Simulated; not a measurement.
# Ca on Cu(110): change of the work function, part 3 of 4

Wanted: Δφ(θ) for Ca/Cu(110), starting from the hollow site.

Plane-wave DFT, PBE, built-in PAW.

So far, work function, upper face (eV): step 2 (the clean slab) 4.43; step 3 (37 atoms, coverage 0.111 ML, cell 3x3) 3.02.

**4. Adsorbate added, k-mesh 6×6×1, coverage 0.25 ML**

System of this step: Ca/Cu(110). The cell holds 17 atoms: 16 Cu and 1 Ca. Cell: a = 7.220 Å, b = 5.105 Å, c = 24.070 Å, α = 90.0°, β = 90.0°, γ = 90.0°. Vacuum lies along c.

Another coverage, to see how the dipoles act on each other as their distance changes.

input.yaml

```yaml
crystal:
  lattice:
    - [7.22, 0.0, 0.0]
    - [0.0, 5.1053109602, 0.0]
    - [0.0, 0.0, 24.0703615366]
  atoms:
    - { symbol: Cu, position: [0.25, 0.25, 0.3739038147] }
    - { symbol: Cu, position: [0.0, 0.0, 0.4269286826] }
    - { symbol: Cu, position: [0.25, 0.25, 0.4831126303] }
    - { symbol: Cu, position: [0.0, 0.0, 0.5315682867] }
    - { symbol: Cu, position: [0.25, 0.75, 0.3739038147] }
    - { symbol: Cu, position: [0.0, 0.5, 0.4269286826] }
    - { symbol: Cu, position: [0.25, 0.75, 0.4831126303] }
    - { symbol: Cu, position: [0.0, 0.5, 0.5315682867] }
    - { symbol: Cu, position: [0.75, 0.25, 0.3739038147] }
    - { symbol: Cu, position: [0.5, 0.0, 0.4269286826] }
    - { symbol: Cu, position: [0.75, 0.25, 0.4831126303] }
    - { symbol: Cu, position: [0.5, 0.0, 0.5315682867] }
    - { symbol: Cu, position: [0.75, 0.75, 0.3739038147] }
    - { symbol: Cu, position: [0.5, 0.5, 0.4269286826] }
    - { symbol: Cu, position: [0.75, 0.75, 0.4831126303] }
    - { symbol: Cu, position: [0.5, 0.5, 0.5315682867] }
    - { symbol: Ca, position: [0.25, 0.25, 0.6260961853] }
kpoints:
  mp_grid: { grid: [6, 6, 1] }
hamiltonian:
  xc: pbe
scf:
  occupations: { method: fermi_dirac, width: 0.1 }
  convergence: { dr2_threshold: 1.0e-08 }
efield:
  axis: 3
  dipole_correction: true
  ramp_position: 0.97
  ramp_width: 0.06
relax:
  f_tol: 0.02
  max_steps: 60
  constraints: [{ sites: [0, 1, 4, 5, 8, 9, 12, 13] }]
output:
  dos: { projected: true, e_range: [-8, 4] }
  write_potential: true
  write_density: true
  volumetric_format: npy
  elf: true
```

Started as:

```bash
dft run input.yaml --threads 4 --pin off --max-ram 16384MiB --backend cpu --events-out ev --progress --plain --runs-dir out
```

Numbers of over 12 decimals in the logs are rounded to 6 here.

Output:

```text
[...]
Crystal: 17 atoms, lattice volume = 887.242 Å³
Basis set: ecut = 420 eV, 17325 PW (Γ), exchange–correlation on 100×72×324 points (8 copies of the dense FFT grid, shifted against one another)
Bands: 189, of which v1, the nominal top of the filled ones, is band 157 counted from 1 (156 counted from 0)
Symmetry: 4 space group operations
[...]
k-points: 16 of 36
[...]
SCF iter   1: F=—  HF=-107812.923951 eV  |F-HF|=—  |Δ(HF+E_count)|=         —  Δρ=3.63e-3  dr2=1.28e0  ethr=1.77e-3  p=0.461 e·Å  D=9.40e-2 V/Å  ΔV_dip=-2.26 eV  dr2_dipole=4.19e-1  V_vac-E_F(+/−)=2.12/4.38 eV  ⟨swp⟩=11.8  Hψ=15589  notcnv=0  defer=112
[...]
SCF iter  14: F=-107812.870008 eV  HF=-107812.870008 eV  |F-HF|=2.28e-8  |Δ(HF+E_count)|=   4.38e-8  Δρ=8.50e-7  dr2=7.54e-9  ethr=3.18e-12  p=0.391 e·Å  D=7.96e-2 V/Å  ΔV_dip=-1.92 eV  dr2_dipole=1.62e-10  V_vac-E_F(+/−)=2.48/4.40 eV  ⟨swp⟩=16.9  Hψ=21711  notcnv=0
SCF 1 converged in 14 iterations: F = -107812.870008 eV  dr2 = 7.54e-9
[...]
relax step   1: F+E_penalty+E_count = -107812.87000834 eV  Δ(F+E_penalty+E_count) = +0.000e0 eV  max|allowed force component| = 1.170e0 eV/Å  Δτ_max = 0.0000 Å  (14 SCF iters, accepted)
[...]
SCF iter  13: F=-107813.080848 eV  HF=-107813.080848 eV  |F-HF|=2.18e-8  |Δ(HF+E_count)|=   2.43e-8  Δρ=6.56e-7  dr2=3.45e-9  ethr=3.18e-12  p=0.423 e·Å  D=8.63e-2 V/Å  ΔV_dip=-2.08 eV  dr2_dipole=6.66e-12  V_vac-E_F(+/−)=2.32/4.40 eV  ⟨swp⟩=13.5  Hψ=20191  notcnv=0
SCF 2 converged in 13 iterations: F = -107813.080848 eV  dr2 = 3.45e-9
relax step   2: F+E_penalty+E_count = -107813.08084793 eV  Δ(F+E_penalty+E_count) = -2.108e-1 eV  max|allowed force component| = 8.606e-1 eV/Å  Δτ_max = 0.1953 Å  (13 SCF iters, accepted)
SCF iter   1: F=—  HF=-107813.231355 eV  |F-HF|=—  |Δ(HF+E_count)|=         —  Δρ=2.54e-3  dr2=9.30e-2  ethr=2.58e-4  p=0.423 e·Å  D=8.63e-2 V/Å  ΔV_dip=-2.08 eV  dr2_dipole=7.07e-4  V_vac-E_F(+/−)=2.34/4.42 eV  ⟨swp⟩=7.4  Hψ=12012  notcnv=0  defer=145
[...]
SCF iter  13: F=-107813.212669 eV  HF=-107813.212669 eV  |F-HF|=2.30e-8  |Δ(HF+E_count)|=   1.72e-8  Δρ=6.21e-7  dr2=2.77e-9  ethr=3.18e-12  p=0.443 e·Å  D=9.04e-2 V/Å  ΔV_dip=-2.18 eV  dr2_dipole=1.36e-12  V_vac-E_F(+/−)=2.23/4.41 eV  ⟨swp⟩=6.2  Hψ=18164  notcnv=0
SCF 3 converged in 13 iterations: F = -107813.212669 eV  dr2 = 2.77e-9
relax step   3: F+E_penalty+E_count = -107813.21266876 eV  Δ(F+E_penalty+E_count) = -1.318e-1 eV  max|allowed force component| = 2.944e-1 eV/Å  Δτ_max = 0.1961 Å  (13 SCF iters, accepted)
[...]
relax step   4: F+E_penalty+E_count = -107813.24707086 eV  Δ(F+E_penalty+E_count) = -3.440e-2 eV  max|allowed force component| = 2.080e-1 eV/Å  Δτ_max = 0.1641 Å  (13 SCF iters, accepted)
[...]
relax step   5: F+E_penalty+E_count = -107813.26327775 eV  Δ(F+E_penalty+E_count) = -1.621e-2 eV  max|allowed force component| = 6.118e-2 eV/Å  Δτ_max = 0.0892 Å  (12 SCF iters, accepted)
SCF iter   1: F=—  HF=-107813.265701 eV  |F-HF|=—  |Δ(HF+E_count)|=         —  Δρ=7.12e-4  dr2=2.71e-3  ethr=8.94e-6  p=0.438 e·Å  D=8.93e-2 V/Å  ΔV_dip=-2.15 eV  dr2_dipole=8.39e-5  V_vac-E_F(+/−)=2.26/4.41 eV  ⟨swp⟩=3.0  Hψ=6695  notcnv=0  defer=216
[...]
SCF iter   9: F=-107813.264544 eV  HF=-107813.264544 eV  |F-HF|=3.27e-8  |Δ(HF+E_count)|=   6.30e-8  Δρ=7.67e-7  dr2=7.40e-9  ethr=3.18e-12  p=0.439 e·Å  D=8.95e-2 V/Å  ΔV_dip=-2.15 eV  dr2_dipole=2.54e-12  V_vac-E_F(+/−)=2.26/4.41 eV  ⟨swp⟩=11.2  Hψ=21483  notcnv=0
SCF 6 converged in 9 iterations: F = -107813.264544 eV  dr2 = 7.40e-9
relax step   6: F+E_penalty+E_count = -107813.26454379 eV  Δ(F+E_penalty+E_count) = -1.266e-3 eV  max|allowed force component| = 8.408e-3 eV/Å  Δτ_max = 0.0182 Å  (9 SCF iters, accepted)
[...]
WARN: The output density's exchange-correlation potential varies sharply where the density is thin. Do not read a vacuum level from v_tot or v_xc, or from such a field of the output density. On a cell that repeats whose density bears no net charge and no dipole along the vacuum's axis use v_es (v_loc + v_h of the components); under efield.dipole_correction with no amplitude use v_es + v_field, which holds any externa [...]
SCF converged after 9 iterations
Free energy (F): -107813.264544 eV
[...]
Internal energy: -107813.014771 eV  (E = F + TS)
E sigma→0 (E₀):  -107813.139657 eV
Entropy (-TS):   -0.249773 eV (-14.693 meV/atom)
Fermi energy:    1.346456 eV
Dipole field:    D = 0.089484 V/Å  (p = 0.438761 e·Å, saw-weighted, corrected)
Work function:   Φ+ = 2.2582 eV   Φ− = 4.4121 eV
[...]
--- Forces (eV/Å), atoms counted from 1 ---
  atom   1  Cu     0.00000000     0.00000000     0.42169205
  atom   2  Cu     0.21539402    -0.03156854    -0.39431565
  atom   3  Cu     0.00000000     0.00000000     0.00051047
  atom   4  Cu     0.00126592    -0.00162468     0.00449280
  atom   5  Cu     0.00000000     0.00000000     0.54779427
  atom   6  Cu     0.21539402     0.03156854    -0.39431565
  atom   7  Cu     0.00000000     0.00000000    -0.00187165
  atom   8  Cu     0.00126592     0.00162468     0.00449280
  atom   9  Cu     0.00000000     0.00000000     0.31889824
  atom  10  Cu    -0.21539402    -0.03156854    -0.39431565
  atom  11  Cu     0.00000000     0.00000000    -0.00653996
  atom  12  Cu    -0.00126592    -0.00162468     0.00449280
  atom  13  Cu     0.00000000     0.00000000     0.28972457
  atom  14  Cu    -0.21539402     0.03156854    -0.39431565
  atom  15  Cu     0.00000000     0.00000000    -0.00840774
  atom  16  Cu    -0.00126592     0.00162468     0.00449280
  atom  17  Ca     0.00000000     0.00000000    -0.00255512
  max |Σ_I F_I| component: 4.63e-5 eV/Å
--- Band table (eV; the first three rows and the last of 16) ---
  k-point 0: bands = [... 153 lower, 0.3277, 0.3572, 1.3435, 1.3736, 1.7582, 1.7945, 1.8185, 2.0749, ... 28 higher]
  k-point 1: bands = [... 153 lower, 0.3067, 0.5869, 0.6982, 0.8540, 1.3189, 1.3621, 1.9524, 2.2045, ... 28 higher]
  k-point 2: bands = [... 153 lower, 0.0061, 0.6626, 0.7032, 0.7283, 1.1510, 1.2106, 2.2201, 2.3534, ... 28 higher]
  k-point 15: bands = [... 153 lower, 0.1709, 0.1826, 0.2056, 1.9137, 1.9409, 2.1075, 2.1685, 2.8299, ... 28 higher]
--- Relaxed structure (6 steps of the walk, 6 accepted, 0 SCFs on fresh bases) ---
  F+E_penalty+E_count = -107813.26454379 eV   max|allowed force component| = 8.408e-3 eV/Å
  atoms:
    - { symbol: Cu, position: [0.25, 0.25, 0.3739038147] }
    - { symbol: Cu, position: [0.0, 0.0, 0.426929] }
    - { symbol: Cu, position: [0.25, 0.25, 0.483801] }
    - { symbol: Cu, position: [-0.016051, -0.000723098, 0.532566] }
    - { symbol: Cu, position: [0.25, 0.750000, 0.3739038147] }
    - { symbol: Cu, position: [0.0, 0.5, 0.426929] }
    - { symbol: Cu, position: [0.25, 0.750000, 0.489536] }
    - { symbol: Cu, position: [-0.016051, 0.500723, 0.532566] }
    - { symbol: Cu, position: [0.750000, 0.25, 0.3739038147] }
    - { symbol: Cu, position: [0.5, 0.0, 0.426929] }
    - { symbol: Cu, position: [0.750000, 0.25, 0.480071] }
    - { symbol: Cu, position: [0.516051, -0.000723098, 0.532566] }
    - { symbol: Cu, position: [0.750000, 0.750000, 0.3739038147] }
    - { symbol: Cu, position: [0.5, 0.5, 0.426929] }
    - { symbol: Cu, position: [0.750000, 0.750000, 0.479116] }
    - { symbol: Cu, position: [0.516051, 0.500723, 0.532566] }
    - { symbol: Ca, position: [0.25, 0.25, 0.603675] }
```

It took 13 min on 4 threads of Arm Neoverse V1, shared host; peak memory 4.7 GiB.

The steps of the relaxation:

| step | energy less that of the first step (eV) | largest force component (eV/Å) |
| --- | --- | --- |
| 1 | 0.0000 | 1.1697 |
| 2 | -0.2108 | 0.8606 |
| 3 | -0.3427 | 0.2944 |
| 4 | -0.3771 | 0.2080 |
| 5 | -0.3933 | 0.0612 |
| 6 | -0.3945 | 0.0084 |

Forces are held to the 4 operations that the run works with; a distortion that breaks them can't arise in this run.

The atoms that moved most (Å):

| atom | dx | dy | dz | length |
| --- | --- | --- | --- | --- |
| Ca17 | 0.000 | 0.000 | -0.540 | 0.540 |
| Cu7 | 0.000 | 0.000 | 0.155 | 0.155 |
| Cu4 | -0.116 | -0.004 | 0.024 | 0.118 |
| Cu8 | -0.116 | 0.004 | 0.024 | 0.118 |
| Cu12 | 0.116 | -0.004 | 0.024 | 0.118 |
| Cu16 | 0.116 | 0.004 | 0.024 | 0.118 |
| Cu15 | 0.000 | 0.000 | -0.096 | 0.096 |
| Cu11 | 0.000 | 0.000 | -0.073 | 0.073 |

The relaxed structure:

```cif
data_structure
_symmetry_space_group_name_H-M 'P 1'
_symmetry_Int_Tables_number 1
_cell_length_a 7.2200
_cell_length_b 5.1053
_cell_length_c 24.0704
_cell_angle_alpha 90.000
_cell_angle_beta 90.000
_cell_angle_gamma 90.000
_cell_volume 887.24
loop_
_atom_site_label
_atom_site_type_symbol
_atom_site_fract_x
_atom_site_fract_y
_atom_site_fract_z
_atom_site_occupancy
Cu1 Cu 0.25000 0.25000 0.37390 1
Cu2 Cu 0.00000 0.00000 0.42693 1
Cu3 Cu 0.25000 0.25000 0.48380 1
Cu4 Cu 0.98395 0.99928 0.53257 1
Cu5 Cu 0.25000 0.75000 0.37390 1
Cu6 Cu 0.00000 0.50000 0.42693 1
Cu7 Cu 0.25000 0.75000 0.48954 1
Cu8 Cu 0.98395 0.50072 0.53257 1
Cu9 Cu 0.75000 0.25000 0.37390 1
Cu10 Cu 0.50000 0.00000 0.42693 1
Cu11 Cu 0.75000 0.25000 0.48007 1
Cu12 Cu 0.51605 0.99928 0.53257 1
Cu13 Cu 0.75000 0.75000 0.37390 1
Cu14 Cu 0.50000 0.50000 0.42693 1
Cu15 Cu 0.75000 0.75000 0.47912 1
Cu16 Cu 0.51605 0.50072 0.53257 1
Ca17 Ca 0.25000 0.25000 0.60367 1
```

Numbers from this step:

| Item | Value |
| --- | --- |
| energy at zero smearing | -107813.1397 eV |
| work function, upper face | 2.258 eV |
| work function, lower face | 4.412 eV |
| dipole along the normal | 0.4388 e·Å |
| step between the vacuum levels | -2.154 eV |

The density of states has structure finer than the step of the table below, so its rows give means over 0.5 eV, whole bins alone (the curve runs from -8 to 1.98 eV). Peaks (eV: height): -2.89: 93.2, -2.71: 86.8, -2.50: 71.3, -2.14: 81.9, -1.71: 95.4, -1.62: 99.4, -1.47: 72.2.

Density of states against energy, zero at the Fermi level; means over each step:

| energy (eV) | density of states (states/eV a cell) |
| --- | --- |
| -7.5 | 1.48 |
| -7.0 | 1.71 |
| -6.5 | 1.96 |
| -6.0 | 1.85 |
| -5.5 | 4.62 |
| -5.0 | 6.30 |
| -4.5 | 16.6 |
| -4.0 | 27.0 |
| -3.5 | 37.9 |
| -3.0 | 53.8 |
| -2.5 | 56.7 |
| -2.0 | 71.0 |
| -1.5 | 53.0 |
| -1.0 | 7.33 |
| -0.5 | 5.66 |
| 0.0 | 7.58 |
| 0.5 | 6.81 |
| 1.0 | 6.81 |
| 1.5 | 10.5 |

Projected DOS per atom over height of the atomic layer and energy from the Fermi level. Layers: Cu4 Cu4 Cu4 Cu4 Ca from below.

Ten even steps from '_' (0.01 states/eV) to '@' (6.27 states/eV), each cell a mean:
```
__________
__________
________..
__________
__________
__________
__________
**--::..__
@@++**%%__
**++++##__
++++++##__
--++====__
..====--__
__::--..__
__......__
__________
__________
__________
__________
__________
__________
__________
```
Columns: height of the atomic layer (Å) from 9 to 14.5 (not evenly spaced); rows upwards: energy from the Fermi level (eV) from -7.96 to 1.95.

Electrostatic potential energy in the ca plane at fractional y = 0.250, with atoms of Cu and Ca within 0.2 Å of it. With pseudopotentials it is smooth inside the atoms' cores, unlike the true potential.

Ten even steps from '0' (-50 eV) to '9' (5 eV), each cell a mean:
```
99999999999999999999999999999999999999999999
99999999999999999999999999999999999999999999
99999998655899875579999999999999999999999999
99999997200489720048999999999999999999999999
99999995000388600027999999999999999999999999
99999997200489720048999999999999999999999999
99999998755899875579999999999999999999999999
99999999999999999999999999999999999999999999
99999999999999999999999999999999999999999999
99999999999999999999999999999999999999999999
99999999999999999999999988899999999999999999
99999999878899987789998766788999999999999999
99999998422699852258997422478999999999999999
99999996100389720017986100168899999999999999
99999996100389720017986100168899999999999999
99999998422699852258997421478999999999999999
99999999878999988789998766788999999999999999
99999999999999999999999988899999999999999999
99999999999999999999999999999999999999999999
```
Columns run along c (16.0 Å, from fractional 0.24 to 0.90 of the cell; values clipped at the 3rd and 97th percentile), rows up along a (7.2 Å). Atoms in or near the plane, at fractional coordinates: Cu at (0.37, 0.25), Cu at (0.48, 0.25), Cu at (0.37, 0.75), Cu at (0.48, 0.75), Ca at (0.60, 0.25).

Valence density in the ca plane at fractional y = 0.250, with atoms of Cu and Ca within 0.2 Å of it. It is the smooth field of the valence electrons, not physical close to the nuclei.

Values in e/Å³, 10 rows by 16 columns, each cell a mean:
```
 0  0  0  0  0  0  0  0  0  0  0  0  0  0  0  0
 0  0  0  5  1  2  4  0  0  0  0  0  0  0  0  0
 0  0  1 25  1  8 18  0  0  0  0  0  0  0  0  0
 0  0  0  1  0  1  1  0  0  0  0  0  0  0  0  0
 0  0  0  0  0  0  0  0  0  0  0  0  0  0  0  0
 0  0  0  0  0  0  0  0  0  0  0  0  0  0  0  0
 0  0  0  5  0  1  4  0  1  2  0  0  0  0  0  0
 0  0  1 25  1  5 21  0  3  4  0  0  0  0  0  0
 0  0  0  2  0  1  1  0  1  1  0  0  0  0  0  0
 0  0  0  0  0  0  0  0  0  0  0  0  0  0  0  0
```
Columns run along c (16.0 Å, from fractional 0.24 to 0.90 of the cell), rows up along a (7.2 Å). Atoms in or near the plane, at fractional coordinates: Cu at (0.37, 0.25), Cu at (0.48, 0.25), Cu at (0.37, 0.75), Cu at (0.48, 0.75), Ca at (0.60, 0.25).

ELF in the ca plane at fractional y = 0.250, with atoms of Cu and Ca within 0.2 Å of it. It is the smooth field of the valence electrons, not physical close to the nuclei.

Values, 10 rows by 16 columns, each cell a mean:
```
0.01 0.04 0.12 0.20 0.25 0.23 0.23 0.27 0.34 0.28 0.15 0.06 0.01 0.00 0.00 0.00
0.01 0.07 0.13 0.27 0.22 0.22 0.25 0.25 0.20 0.12 0.05 0.01 0.00 0.00 0.00 0.00
0.01 0.07 0.16 0.59 0.21 0.32 0.47 0.20 0.14 0.06 0.02 0.00 0.00 0.00 0.00 0.00
0.01 0.06 0.13 0.19 0.24 0.21 0.20 0.27 0.24 0.17 0.07 0.02 0.00 0.00 0.00 0.00
0.00 0.03 0.12 0.23 0.25 0.23 0.24 0.26 0.36 0.27 0.16 0.09 0.02 0.00 0.00 0.00
0.01 0.04 0.12 0.21 0.26 0.23 0.22 0.32 0.24 0.11 0.09 0.19 0.08 0.01 0.00 0.00
0.01 0.07 0.14 0.26 0.22 0.20 0.25 0.24 0.46 0.69 0.10 0.22 0.15 0.02 0.00 0.00
0.01 0.07 0.16 0.59 0.21 0.27 0.52 0.17 0.67 0.81 0.18 0.21 0.18 0.03 0.00 0.00
0.01 0.06 0.13 0.20 0.24 0.21 0.20 0.29 0.34 0.52 0.08 0.22 0.14 0.02 0.00 0.00
0.00 0.03 0.12 0.23 0.25 0.23 0.24 0.30 0.30 0.11 0.12 0.17 0.06 0.01 0.00 0.00
```
Columns run along c (16.0 Å, from fractional 0.24 to 0.90 of the cell), rows up along a (7.2 Å). Atoms in or near the plane, at fractional coordinates: Cu at (0.37, 0.25), Cu at (0.48, 0.25), Cu at (0.37, 0.75), Cu at (0.48, 0.75), Ca at (0.60, 0.25).

The relaxation took 6 steps and lowered the energy by 0.39 eV; the largest force on the free atoms ends at 0.0084 eV/Å.

By hand: a sheet of dipoles makes a step −p/(ε₀A) in the electron's potential. With e/ε₀ = 180.95 V·Å, p = 0.4388 e·Å and A = 36.86 Å², that is −180.95 × (0.4388) / 36.86 = -2.154 eV, and the two vacuum levels of the run differ by -2.154 eV.

The covered face has 2.26 eV, -2.18 eV against the clean one; the bare back face has moved by -0.01 eV, a measure of how thin the slab is.

**5. Adsorbate added, k-mesh 6×6×1, coverage 0.5 ML**

System of this step: Ca/Cu(110). The cell holds 18 atoms: 16 Cu and 2 Ca. Its edges and angles: a = 7.220 Å, b = 5.105 Å, c = 24.070 Å, α = 90.0°, β = 90.0°, γ = 90.0°. Vacuum lies along c.

Another coverage, to see how the dipoles act on each other as their distance changes.

input.yaml: that of step 4 with these lines changed.

```diff
@@ -23,2 +23,3 @@
     - { symbol: Ca, position: [0.25, 0.25, 0.6260961853] }
+    - { symbol: Ca, position: [0.75, 0.25, 0.6260961853] }
 kpoints:
```

Output:

```text
[...]
Crystal: 18 atoms, lattice volume = 887.242 Å³
Basis set: ecut = 420 eV, 17325 PW (Γ), exchange–correlation on 100×72×324 points (8 copies of the dense FFT grid, shifted against one another)
Bands: 195, of which v1, the nominal top of the filled ones, is band 162 counted from 1 (161 counted from 0)
Symmetry: 8 space group operations
[...]
- { symbol: Cu, position: [0, 0.504080, 0.532469] }
[...]
- { symbol: Cu, position: [0.750000, 0.750000, 0.3739038147] }
    - { symbol: Cu, position: [0.5, 0.5, 0.426929] }
    - { symbol: Cu, position: [0.750000, 0.750000, 0.482056] }
    - { symbol: Cu, position: [0.5, 0.504080, 0.532469] }
    - { symbol: Ca, position: [0.25, 0.25, 0.608680] }
    - { symbol: Ca, position: [0.750000, 0.25, 0.608680] }
[key lines of the parts left out:]
SCF converged after 9 iterations
Free energy (F): -109631.004949 eV
Fermi energy:    1.670325 eV
Dipole field:    D = 0.072819 V/Å  (p = 0.357049 e·Å, saw-weighted, corrected)
Work function:   Φ+ = 2.5940 eV   Φ− = 4.3469 eV
```

It took 11 min on 4 threads; peak memory 4.8 GiB.

(Continued in part 4 of 4.)

[Logs are printed without paths, hosts, clocks, repeated set-up lines and the standing remarks that a program may print on its own settings, such as how far it seeks lower states.]

[Hosts, paths, dates, database ids (printed as entryN), source tags and the programs' standing remarks are cut or masked in the printed files.]

[Maps of the electrostatic potential energy from the program leave out the sawtooth potential of an applied field or a dipole correction, so their vacuum need not be flat; planar profiles and work functions include it.]

[The density of states shown here was stored with 400 of the rows of the run's finer table, so its peaks can read low, often by over a quarter, or be missed, and its means over a window can be off by a tenth or more.]
